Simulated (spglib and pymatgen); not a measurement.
Space group Pm-3m (No. 221); a = b = c = 3.997 Å, α = β = γ = 90.00°

```
atom  site  symmetry       x       y       z
----  ----  --------  ------  ------  ------
Cd      1a      m-3m  0.0000  0.0000  0.0000
Pd      3c    4/mm.m  0.0000  0.5000  0.5000
```

Question: Expand the sites to the full conventional cell.

Answer: 4 atoms, in fractional coordinates:

| atom | x | y | z |
|---|---|---|---|
| Cd | 0.0000 | 0.0000 | 0.0000 |
| Pd | 0.0000 | 0.5000 | 0.5000 |
| Pd | 0.5000 | 0.0000 | 0.5000 |
| Pd | 0.5000 | 0.5000 | 0.0000 |

The structure is the DFT-relaxed one (GGA, GGA+U or r2SCAN) of Materials Project entry mp-1183655. Analysis: spglib and pymatgen, 0.01 Å.
